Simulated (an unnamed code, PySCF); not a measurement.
The pair A = CH4O (SMILES CO) (first 6 atoms), B = AsH3 (SMILES [AsH3]); geometry from B3LYP-D3(BJ)/def2-TZVP.
(charge 0, multiplicity 1):
```xyz
10

C     -0.58174     0.24637    -0.50816
O     -0.49175    -1.04742     0.07154
H     -0.55974     1.03852     0.24853
H     -1.53678     0.29444    -1.02944
H      0.21910     0.42871    -1.23287
H      0.32390    -1.09707     0.58252
As     0.04464    -0.39561     3.29214
H      0.26953     0.01351     4.74353
H     -0.88727    -1.53483     3.67663
H     -1.10690     0.58360     3.11570
```

Rows in 6-31G* carry no dispersion term and start afresh at each structure (6-31G* with six Cartesian d functions); the Pople sets are all-electron and without relativity.

Programs: unnamed code (Gaussian basis) for Hartree–Fock, density functionals and correlated methods; PySCF for 6-31G* rows. Each number belongs to the level named beside it.

Total energies (hartree), monomers frozen at their geometry in the pair:

```json
[
 {"structure": "AB", "HF/6-31G*": "-2350.6658317", "HF/aug-cc-pVDZ": "-2350.9616866", "B3LYP/def2-TZVPPD": "-2353.4929643"},
 {"structure": "A in the pair's basis", "HF/6-31G*": "-115.0365480", "HF/aug-cc-pVDZ": "-115.0616339", "B3LYP/def2-TZVPPD": "-115.7804834"},
 {"structure": "B in the pair's basis", "HF/6-31G*": "-2235.6299764", "HF/aug-cc-pVDZ": "-2235.9007280", "B3LYP/def2-TZVPPD": "-2237.7118434"},
 {"structure": "A", "HF/6-31G*": "-115.0346216", "HF/aug-cc-pVDZ": "-115.0614270", "B3LYP/def2-TZVPPD": "-115.7804533"},
 {"structure": "B", "HF/6-31G*": "-2235.6299146", "HF/aug-cc-pVDZ": "-2235.9004132", "B3LYP/def2-TZVPPD": "-2237.7116760"}
]
```

Work out the interaction energy without and with the counterpoise correction, and the superposition error, for each level.


E(AB) − E(A) − E(B), times 627.509 kcal/mol, with the monomers in their own basis and then in the pair's basis:
- HF/6-31G*: -0.81 uncorrected, 0.43 corrected; the monomers gain 1.25 kcal/mol from borrowed functions
- HF/aug-cc-pVDZ: 0.10 uncorrected, 0.42 corrected; the monomers gain 0.33 kcal/mol from borrowed functions
- B3LYP/def2-TZVPPD: -0.52 uncorrected, -0.40 corrected; the monomers gain 0.12 kcal/mol from borrowed functions

The unnamed code is a program for electronic structure.
